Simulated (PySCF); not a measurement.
Job for PySCF: D3(BJ) and D4 dispersion corrections on methyl formate (SMILES COC=O).

```python
from pyscf import gto
from pyscf.dispersion import dftd3, dftd4

mol = gto.M(
    atom='''
    C    -1.02751688   -0.14741648   -0.05585259
    O     0.27925626   -0.73399292   -0.20303664
    C     1.31138935    0.10399705   -0.05753290
    O     1.23605545    1.27678177    0.17998245
    H    -1.17635027    0.63487601   -0.79878366
    H    -1.73104349   -0.96041822   -0.20742028
    H    -1.14005988    0.27912132    0.93990796
    H     2.24826945   -0.45294854   -0.19045975
    ''',
    basis='def2-svp',
    charge=0, spin=0, verbose=0, max_memory=1800)
d3, d4 = {}, {}
for xc in ['hf', 'pbe', 'blyp', 'revpbe', 'tpss', 'r2scan', 'b3lyp', 'pbe0', 'bhlyp', 'camb3lyp', 'b2plyp']:
    d3[xc] = float(dftd3.DFTD3Dispersion(mol, xc=xc, version='d3bj', atm=False).get_dispersion()['energy'])
    print(f'D3(BJ) {xc:10s} {d3[xc]:14.8f} Eh')
for xc in ['hf', 'pbe', 'blyp', 'revpbe', 'tpss', 'r2scan', 'b3lyp', 'pbe0', 'bhlyp', 'camb3lyp', 'b2plyp']:
    d4[xc] = float(dftd4.DFTD4Dispersion(mol, xc={'camb3lyp': 'cam-b3lyp'}.get(xc, xc), atm=True).get_dispersion()['energy'])
    print(f'D4     {xc:10s} {d4[xc]:14.8f} Eh')
```

Program output:

```
D3(BJ) hf            -0.03627609 Eh
D3(BJ) pbe           -0.00410084 Eh
D3(BJ) blyp          -0.00850443 Eh
D3(BJ) revpbe        -0.01104938 Eh
D3(BJ) tpss          -0.00501932 Eh
D3(BJ) r2scan        -0.00107292 Eh
D3(BJ) b3lyp         -0.00686908 Eh
D3(BJ) pbe0          -0.00338332 Eh
D3(BJ) bhlyp         -0.00513931 Eh
D3(BJ) camb3lyp      -0.00284407 Eh
D3(BJ) b2plyp        -0.00301071 Eh
D4     hf            -0.01589531 Eh
D4     pbe           -0.00383182 Eh
D4     blyp          -0.00886016 Eh
D4     revpbe        -0.01463338 Eh
D4     tpss          -0.00521249 Eh
D4     r2scan        -0.00093353 Eh
D4     b3lyp         -0.00613046 Eh
D4     pbe0          -0.00315239 Eh
D4     bhlyp         -0.00403631 Eh
D4     camb3lyp      -0.00309927 Eh
D4     b2plyp        -0.00265587 Eh
```

The run finished.

Cost: about 0.03 core-seconds (a rough figure).
